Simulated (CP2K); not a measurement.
Consider 4-borylpyridine at its PBE geometry (Å).

```xyz
13

B     2.2023   -0.1469    0.1568
C     0.6659   -0.0427    0.0525
C     0.0067    1.2009   -0.0398
C    -1.3845    1.2423   -0.1434
N    -2.1618    0.1431   -0.1598
C    -1.5407   -1.0480   -0.0698
C    -0.1565   -1.1885    0.0365
H     2.8724    0.8459    0.1621
H     2.7247   -1.2224    0.2297
H     0.5825    2.1272   -0.0299
H    -1.9103    2.1974   -0.2174
H    -2.1904   -1.9268   -0.0854
H     0.2896   -2.1814    0.1078
```

Method: CP2K XAS_TDP, all-electron GAPW, PBEh(45%), aug-cc-pVDZ, TDA, no relativity.

**Question.** Predict the bright core excitations at the C K edge.

Leading lines: C2 280.23 eV, C3 280.64 eV and C4 281.58 eV. The leading line of an atom is its first one with 35 % of the strongest within 2.5 eV of its lowest line over the strength cut. 

The first six lines of each atom with a strength over 0.0015:

| atom | energy (eV) | states | strength, one atom |
| --- | --- | --- | --- |
| C2 (bonded to B and 2 C) | 280.23 | 1 | 0.0281 |
|  | 282.82 | 1 | 0.0295 |
|  | 286.17 | 1 | 0.0032 |
|  | 286.77 | 1 | 0.0018 |
|  | 286.82 | 1 | 0.0021 |
|  | 287.35 | 1 | 0.0027 |
| C3 (bonded to 2 C and H), 2 alike | 280.64 | 1 | 0.0445 |
|  | 282.66 | 1 | 0.0085 |
|  | 284.71 | 2 | 0.0119 |
|  | 285.72 | 1 | 0.0033 |
|  | 286.23 | 1 | 0.0018 |
|  | 286.43 | 1 | 0.0025 |
| C4 (bonded to C, N and H), 2 alike | 281.58 | 1 | 0.0477 |
|  | 282.87 | 1 | 0.0089 |
|  | 285.29 | 1 | 0.0117 |
|  | 286.30 | 1 | 0.0027 |
|  | 286.85 | 2 | 0.0069 |
|  | 287.66 | 1 | 0.0035 |

Lines are vertical, at one geometry, with no vibrational structure. Without a correction of the core level, line positions, and the gaps between valence and Rydberg lines, follow the share of exact exchange. At this level such K lines come out 3 to 6 eV under measured ones. These values hold no scalar relativity, about 0.1 eV for C 1s. Rydberg lines, and the discretised continuum above threshold, depend on the basis and the box.

The run (CP2K, core-level spectrum, PBEh(45%), all-electron, C5H6BN, 13 atoms, basis aug-cc-pVDZ) took 2 min on 2 threads of Arm Neoverse V1, shared host.

[Banner, clock and machine lines of the logs are left out without a mark of their own.]

[Logs are printed without paths, hosts, clocks, repeated set-up lines and the standing remarks that a program may print on its own settings, such as how far it seeks lower states.]

[Hosts, paths, dates, database ids (printed as entryN), source tags and the programs' standing remarks are cut or masked in the printed files.]
